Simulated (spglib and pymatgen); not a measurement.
Simulated powder pattern, Co Kα, λ = 1.79026 Å (kinematic, ideal powder, no thermal factors, no anomalous dispersion; the 14 strongest lines at most, above 1 %, up to 2θ = 90°):

```csv
2θ (°),I/Imax (%)
32.67,100
32.78,99
32.83,98
32.87,97
38.00,39
38.04,39
38.08,40
54.75,31
54.76,32
54.85,31
54.94,31
54.96,31
55.08,31
65.43,25
```

Pick the candidate that matches the pattern.
A. CeLu3, P6₃/mmc (No. 194), a = b = 7.0593 Å, c = 5.6354 Å, α = β = 90.00°, γ = 120.00°
B. SnO2, Imma (No. 74), a = 6.4978 Å, b = 6.8289 Å, c = 6.8280 Å, α = β = γ = 90.00°
C. Ce11O20, P-1 (No. 2), a = 6.7290 Å, b = 6.7487 Å, c = 10.2466 Å, α = 96.17°, β = 90.12°, γ = 99.71°
D. CeMg2, Cmcm (No. 63), a = 3.0996 Å, b = 18.0166 Å, c = 5.1611 Å, α = β = γ = 90.00°

C, Ce11O20, P-1 (No. 2), a = 6.7290 Å, b = 6.7487 Å, c = 10.2466 Å, α = 96.17°, β = 90.12°, γ = 99.71°

Other candidates: CeLu3, DFT-relaxed, Materials Project mp-1006323; CeMg2, DFT-relaxed, Materials Project mp-1039345; SnO2, DFT-relaxed, Materials Project mp-1041584.

The structure is the DFT-relaxed one (GGA, GGA+U or r2SCAN) of Materials Project entry mp-505619. (spglib and pymatgen; tolerance 0.01 Å.)
